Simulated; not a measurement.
## A failed many-body run on TiO2 (Anatase)

Aim: the G0W0 gap of TiO2 (Anatase). The first input has a fault.

Program: an electronic-structure code. Level of theory: G0W0 on PBE, plane waves, PAW. Results are calculated unless marked as measured.

## (1) The starting structure

Symmetry: I4_1/amd, No. 141, tetragonal system. Conventional cell: a = 3.784 Å, b = 3.784 Å, c = 9.515 Å, α = 90.00°, β = 90.00°, γ = 90.00°. Nearest to Ti lie 6 O at 1.93 to 1.98 Å. Nearest to O lie 3 Ti at 1.93 to 1.98 Å. Farther neighbours and most contacts between anions are not listed.

The cell and positions come from the Crystallography Open Database and are kept as given unless a step says otherwise. The default PAW set here is soft_2. Its files were made with PBE.

## (2) First try

input.yaml

```yaml
crystal:
  lattice:
    - [-1.8921, 1.8921, 4.7573]
    - [1.8921, -1.8921, 4.7573]
    - [1.8921, 1.8921, -4.7573]
  atoms:
    - { symbol: Ti, position: [0.0, 0.0, 0.0] }
    - { symbol: Ti, position: [0.75, 0.25, 0.5] }
    - { symbol: O, position: [0.2081, 0.2081, 0.0] }
    - { symbol: O, position: [0.9581, 0.4581, 0.5] }
    - { symbol: O, position: [0.5419, 0.0419, 0.5] }
    - { symbol: O, position: [0.7919, 0.7919, 0.0] }
kpoints:
  mp_grid: { grid: [6, 6, 6] }
hamiltonian:
  xc: pbe
scf:
  occupations: { method: fixed }
gw:
  n_empty_bands: 71
  ecut_chi: 60
  qp_bands: [v2, c2]
  qp_kpoints: []
  bse: { transition_bands: [v2, c2], scissors: -3.5 }
```

The run is started by

```
$ dft run input.yaml --threads 2 --pin off --max-ram 92160MiB --backend cuda --events-out ev --progress --plain --runs-dir out --devices 1 --max-vram 13GiB  # rebuilt from the run's record
```

Numbers of over 12 decimals in the logs are rounded to 6 here.

What it wrote:

```text
GPUs: using 1 of 1 available (devices: 1).
Engine: dft, x86_64-unknown-linux-gnu
Pseudopotentials: kind: paw
Pseudopotential: Ti, paw, valence charge 12, recommended cutoff 420 eV (normal), Ti.paw
Pseudopotential: O, paw, valence charge 6, recommended cutoff 420 eV (normal), O.paw
Functional definition: PBE
  parameter kappa = 0.804
  parameter beta = 0.066725
  exchange = pbe_x(kappa = kappa, mu = beta*pi^2/3)
  correlation = pbe_c(beta = beta)
device memory: the entry about to start is reckoned to put 1.2 GiB on a device that reports 37.8 GiB free (of which the cap on the GPU budget leaves the run 13.0 GiB)
GPU FFT provider: cuFFT
GPU libraries: cuBLAS 13.8.2, cuFFT 12.4.0, cuSOLVER 12.3.4
Crystal: 6 atoms, lattice volume = 68.125 Å³
Basis set: ecut = 420 eV, 1315 PW (Γ)
Bands: 30, of which v1, the nominal top of the filled ones, is band 24 counted from 1 (23 counted from 0)
Symmetry: 16 space group operations
Space group: I41/amd (ITA 141), of the structure as read, at distance tolerance 4.1e-5 Å
k-points: 30 of 216
Non-local potential: Ti, projectors of the file, l = 0: 3, l = 1: 2, l = 2: 3, l = 3: 1
Non-local potential: O, projectors of the file, l = 0: 2, l = 1: 2, l = 2: 1
PAW form: soft (Blöchl's): semilocal exchange-correlation on the pseudo side does not see the compensation charge
PAW one-centre angular grid: Ti, 590 points (default); XC on 64 Gauss nodes
PAW one-centre angular grid: O, 110 points (default); XC on 64 Gauss nodes
Initial density: superposition of atomic densities (neutral atoms: chi_scale 0, normalization atom), corrected by the library's trained network
Initial wavefunctions: pseudopotential atomic-orbital guess
GPU buffer pool allocated for 64000 grid points (all kernels)
GPU transforms: local potential and band sums: pruned to the plane-wave sphere, on 40×40×40
Functional: x = pbe(κ = 0.804, μ = 0.219515), c = pbe(β = 0.066725)
SCF iter   1: F=—  HF=-7277.469444 eV  |F-HF|=—  |Δ(HF+E_count)|=         —  Δρ=3.44e-3  dr2=3.18e-3  ethr=1.77e-3  ⟨swp⟩=4.1  Hψ=3412  notcnv=0  defer=78
preconditioner: auto → none  [insulator: Δε(μ)=2.183 eV  Ē_g=9.668 eV  n_scr=14 (ndim 8)  ℏωp=25.4 eV  f_vac=0.102  ε∞_Penn≈7.9]
SCF iter   2: F=—  HF=-7277.471126 eV  |F-HF|=—  |Δ(HF+E_count)|=   1.68e-3  Δρ=2.66e-3  dr2=3.64e-3  ethr=6.63e-6  ⟨swp⟩=3.2  Hψ=1878  notcnv=0  defer=120
SCF iter   3: F=—  HF=-7277.470946 eV  |F-HF|=—  |Δ(HF+E_count)|=   1.80e-4  Δρ=1.46e-3  dr2=9.74e-4  ethr=6.63e-6  ⟨swp⟩=2.0  Hψ=1371  notcnv=0  defer=120
SCF iter   4: F=—  HF=-7277.471071 eV  |F-HF|=—  |Δ(HF+E_count)|=   1.25e-4  Δρ=5.98e-4  dr2=1.55e-4  ethr=2.03e-6  ⟨swp⟩=2.0  Hψ=1204  notcnv=0  defer=120
SCF iter   5: F=—  HF=-7277.471109 eV  |F-HF|=—  |Δ(HF+E_count)|=   3.85e-5  Δρ=1.19e-4  dr2=5.70e-6  ethr=3.22e-7  ⟨swp⟩=2.0  Hψ=1120  notcnv=0  defer=64
SCF iter   6: F=-7277.471112 eV  HF=-7277.471112 eV  |F-HF|=4.60e-9  |Δ(HF+E_count)|=   2.67e-6  Δρ=1.17e-5  dr2=5.25e-8  ethr=2.08e-10  ⟨swp⟩=7.8  Hψ=3764  notcnv=0
SCF 1 converged in 6 iterations: F = -7277.471112 eV  dr2 = 5.25e-8
[...]
device memory: the entry about to start is reckoned to put 1.3 GiB (of the 1.4 GiB reckoned in all, the device holds 0.1 GiB already) on a device that reports 37.7 GiB free (of which the cap on the GPU budget leaves the run 12.9 GiB)
NSCF: frozen V_eff on 30 k-points, pencils in batches of 32, up to order 120
[...]
WARN: gw: not made: G₀W₀ refused: gw.bse.scissors = -3.5 eV closes the least direct gap, 2.473268 eV on the levels of the self-consistent loop at fractional k = (0.333333, 0.333333, -0.333333) (k-index 25, counted from 0). Give a shift above -2.472798 eV, or none. The gap that is left must also exceed the exciton binding energy, and this is tested only in the Bethe–Salpeter solve. The run goes on to what it still can, and will not end as completed
SCF converged after 6 iterations
Free energy (F): -7277.471112 eV
Harris-Foulkes:  -7277.471112 eV  (|F-HF|=4.60e-9)
Internal energy: -7277.471112 eV  (E = F + TS)
E sigma→0 (E₀):  -7277.471112 eV
Fermi energy:    7.290149 eV
--- Per-component energies (eV) ---
  E_band       = -455.205566
  E_kinetic    = 1248.477498
  E_local      = -3570.329959  (includes V_loc(G=0)·N_el)
  E_nonlocal   = 196.559977
  E_hartree    = 1385.281100
  E_xc         = -492.965259
  E_vxc        = -624.309321  (∫ρ·V_xc dr)
  E_paw        = -2722.308975  (= ΣΔE_a)
  E_vpaw       = -476.184549  (= ΣTr[D̂ρ^β])
  E_aug_tail   = 0.010058  (compensation charges beyond the density's cutoff)
  E_ewald      = -3322.195552
  E_smearing   = -0.000000  (= −TS)
  E_closure    = 0.000000  (closes the sum)
  Σ components = -7277.471112   (vs F -7277.471112, Δ=0.00e0)
--- Band table (eV; the first three rows and the last of 30) ---
  k-point 0: bands = [... 20 lower, 6.5768, 6.5768, 6.8603, 6.8603, 9.4571, 10.1979, 11.3381, 11.3381, ... 2 higher]
  k-point 1: bands = [... 20 lower, 5.9961, 6.1682, 6.6813, 7.0711, 10.2981, 10.3998, 10.5942, 11.0350, ... 2 higher]
  k-point 2: bands = [... 20 lower, 5.2662, 6.3837, 6.7441, 7.2230, 10.4095, 10.6690, 10.8331, 11.1645, ... 2 higher]
  k-point 29: bands = [... 20 lower, 6.0736, 6.0736, 7.2097, 7.2097, 9.8146, 9.8146, 11.1183, 11.1183, ... 2 higher]
```

It took 6.4 s on 1 × NVIDIA H100 80GB HBM3 (shared by 6 runs) with 2 threads of AMD EPYC 7R13 (Zen 3), shared host; peak memory 0.93 GiB.

Q: What is the fault?

The self-consistent loop converged; the step after it was not made. The program's words: G₀W₀ refused: gw.bse.scissors = -3.5 eV closes the least direct gap, 2.473268 eV on the levels of the self-consistent loop at fractional k = (0.333333, 0.333333, -0.333333) (k-index 25, counted from 0). Give a shift above -2.472798 eV, or none. The gap that is left must also exceed the exciton binding energy, and this is tested only in the Bethe–Salpeter solve

The fault: negative scissors that close the gap. A shift more negative than minus the least direct gap leaves transitions of zero or negative energy.

## (3) A better input

Now the one-shot GW correction: screening in the RPA, then the self-energy of the levels asked for.

Edit input.yaml of step 2 so:

```diff
@@ -19,6 +19,6 @@
 gw:
-  n_empty_bands: 71
-  ecut_chi: 60
+  n_empty_bands: 154
+  ecut_chi: 100
   qp_bands: [v2, c2]
-  qp_kpoints: []
-  bse: { transition_bands: [v2, c2], scissors: -3.5 }
+  qp_kpoints: band_edges
+  screening: { model: godby_needs }
```

What it wrote:

```text
GPUs: using 1 of 1 available (devices: 1).
[...]
GPU FFT provider: cuFFT
GPU libraries: cuBLAS 13.8.2, cuFFT 12.4.0, cuSOLVER 12.3.4
Crystal: 6 atoms, lattice volume = 68.125 Å³
Basis set: ecut = 420 eV, 1315 PW (Γ)
Bands: 30, of which v1, the nominal top of the filled ones, is band 24 counted from 1 (23 counted from 0)
Symmetry: 16 space group operations
[...]
k-points: 30 of 216
[...]
GPU buffer pool allocated for 64000 grid points (all kernels)
[...]
SCF iter   1: F=—  HF=-7277.469444 eV  |F-HF|=—  |Δ(HF+E_count)|=         —  Δρ=3.44e-3  dr2=3.18e-3  ethr=1.77e-3  ⟨swp⟩=4.1  Hψ=3412  notcnv=0  defer=78
[...]
SCF iter   6: F=-7277.471112 eV  HF=-7277.471112 eV  |F-HF|=4.60e-9  |Δ(HF+E_count)|=   2.67e-6  Δρ=1.17e-5  dr2=5.25e-8  ethr=2.08e-10  ⟨swp⟩=7.8  Hψ=3764  notcnv=0
SCF 1 converged in 6 iterations: F = -7277.471112 eV  dr2 = 5.25e-8
[...]
0    23      6.8603   -25.3206     4.8491   -20.3244  0.7652     6.7131     6.7132  root
     0    24      6.8603   -25.3206     4.8491   -20.3244  0.7652     6.7131     6.7132  root
     0    25      9.4571   -13.0752    -6.3255   -20.7917  0.7836    10.8587    10.8481  root
     0    26     10.1979   -13.4563    -7.0952   -22.1402  0.7746    11.8011    11.7866  root
     1    23      6.6813   -25.8880     4.8480   -20.8930  0.7689     6.5342     6.5344  root
     1    24      7.0711   -25.7413     4.8299   -20.8004  0.7667     6.9602     6.9603  root
     1    25     10.2981   -13.3669    -7.1398   -22.0988  0.7750    11.9040    11.8902  root
     1    26     10.3998   -14.3012    -6.1460   -21.9275  0.7745    11.8909    11.8802  root
[...]
29    23      7.2097   -26.1440     4.7185   -21.3790  0.7682     7.1632     7.1632  root
    29    24      7.2097   -26.1440     4.7185   -21.3790  0.7682     7.1632     7.1632  root
    29    25      9.8146   -13.2308    -6.6946   -21.4109  0.7795    11.3121    11.3000  root
    29    26      9.8146   -13.2308    -6.6946   -21.4109  0.7795    11.3121    11.3000  root
[key lines of the parts left out:]
SCF converged after 6 iterations
Free energy (F): -7277.471112 eV
Fermi energy:    7.290149 eV
```

Wall time 73 s (1 × NVIDIA H100 80GB HBM3 (shared by 6 runs) with 2 threads); peak memory 1.7 GiB.

Numbers from this step:

```yaml
bands_summed: 178
plasmon_pole_fit_frequency: 31.17 eV
rpa_eps_infinity_on_this_mesh_eigenvalues: 6.057, 6.645, 6.645
plane_waves_in_the_screening_matrix: 155
q_points_in_the_mesh: 216
g0w0_gap_on_the_mesh: 3.625 eV
k_of_the_valence_top: 0, 0, -0.5
k_of_the_conduction_bottom: 0, 0, 0
starting_gap_on_the_mesh: 2.167 eV
z_at_the_valence_top: 0.7655
z_at_the_conduction_bottom: 0.7836
least_direct_g0w0_gap_on_the_computed_points: 3.964 eV
```

The gap on the mesh goes from 2.17 eV to 3.63 eV, a correction of +1.46 eV. Between the two edge states, bare exchange in place of the xc potential would open the gap by 12.59 eV, and correlation takes back 11.13 eV.

## (4) Summary of results

```json
{
 "first try": "the many-body step was refused after 6.4 s",
 "better run": "G0W0 gap on the mesh 3.63 eV (6×6×6 mesh, 154 empty bands, screening to 100 eV, plasmon pole)"
}
```

**Reading.** The second run differs in: empty bands, screening cutoff (eV), points asked and exciton step. Bands and cutoff are finite, so the gap is not at the basis limit. The miss can reach some tenths of an eV and take either sign; the mesh is an error of its own.

[Paths, hosts, dates, memory and timing lines, banners, echoed tables and standing remarks are left out of the program output.]

[Logs are printed without paths, hosts, clocks, repeated set-up lines and the standing remarks that a program may print on its own settings, such as how far it seeks lower states.]

[Runs of the session that timed out or met a known fault of the program may be left out.]

[Cells called generated may have been cut or substituted from an entry of the Crystallography Open Database or the Materials Project.]

[Hosts, paths, dates, database ids (printed as entryN), source tags and the programs' standing remarks are cut or masked in the printed files.]
